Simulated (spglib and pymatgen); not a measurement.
Here is the system:

```cif
data_Co4P12Yb
_chemical_formula_sum 'Yb1 Co4 P12'
_space_group_name_H-M_alt 'P 1'
_space_group_IT_number 1
_cell_length_a 6.72913
_cell_length_b 6.72913
_cell_length_c 6.72913
_cell_angle_alpha 109.471
_cell_angle_beta 109.471
_cell_angle_gamma 109.471
loop_
_space_group_symop_operation_xyz
  'x, y, z'
loop_
_atom_site_label
_atom_site_type_symbol
_atom_site_fract_x
_atom_site_fract_y
_atom_site_fract_z
_atom_site_occupancy
Yb1 Yb 0.00000 0.00000 0.00000 1
Co1 Co 0.00000 0.00000 0.50000 1
Co2 Co 0.50000 0.50000 0.50000 1
Co3 Co 0.00000 0.50000 0.00000 1
Co4 Co 0.50000 0.00000 0.00000 1
P1 P 0.35344 0.20505 0.85161 1
P2 P 0.64656 0.79495 0.14839 1
P3 P 0.35344 0.50183 0.14839 1
P4 P 0.64656 0.49817 0.85161 1
P5 P 0.85161 0.35344 0.20505 1
P6 P 0.14839 0.64656 0.79495 1
P7 P 0.14839 0.35344 0.50183 1
P8 P 0.85161 0.64656 0.49817 1
P9 P 0.20505 0.85161 0.35344 1
P10 P 0.79495 0.14839 0.64656 1
P11 P 0.50183 0.14839 0.35344 1
P12 P 0.49817 0.85161 0.64656 1
```

Question: Find the space group, the conventional cell and the occupied Wyckoff positions.

Answer: Cubic, point group m-3, Pearson symbol cI34; the primitive cell holds 17 atoms. Sites, in one of the equivalent choices of origin:

Space group Im-3 (No. 204); a = 7.7701 Å, b = 7.7701 Å, c = 7.7701 Å, α = 90.00°, β = 90.00°, γ = 90.00°

```
atom  site  symmetry       x       y       z
----  ----  --------  ------  ------  ------
Yb      2a      m-3.  0.0000  0.0000  0.0000
Co      8c      .-3.  0.2500  0.2500  0.2500
P      24g       m..  0.0000  0.3534  0.1484
```

Coordinates from mp-1105652 of the Materials Project (computed, not measured). By spglib and pymatgen, symprec 0.01 Å.
